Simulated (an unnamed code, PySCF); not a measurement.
Bond stretch in CH, doublet.

- MRCISD+Q = FIC MRCISD+Q on CASSCF(5,5)/cc-pVTZ, frozen core (unnamed code)
- UKS-B3LYP/6-31G* = unrestricted B3LYP/6-31G*, spherical d run with PySCF
- FCI = full CI/cc-pVTZ, frozen core (unnamed code)

Energies relative to the lowest point of each curve near equilibrium, in kcal/mol:

```
R / Å  MRCISD+Q  UKS-B3LYP/6-31G*
-----  --------  ----------------
0.90       25.2              27.5
0.94       15.4              17.2
1.02        4.1               4.9
1.09        0.3               0.6
1.13        0.0               0.0
1.37       12.3              11.3
1.54       26.4              25.4
1.86       50.7              51.8
1.99       58.3              60.3
2.23       68.7              70.7
2.49       75.2              76.7
3.09       80.0              81.8
```

### Question
Estimate the FCI values at these points.

### Answer
0.90: 25.3; 0.94: 15.5; 1.02: 4.1; 1.09: 0.3; 1.13: 0.0; 1.37: 12.3; 1.54: 26.3; 1.86: 50.7; 1.99: 58.4; 2.23: 68.9; 2.49: 75.5; 3.09: 80.5 (kcal/mol).

The unrestricted determinant behind UKS-B3LYP/6-31G* is spin-contaminated at 0.90 to 0.94, 1.99 to 4.59 Å (<S²> up to 1.8, against 0.75 for a pure doublet).
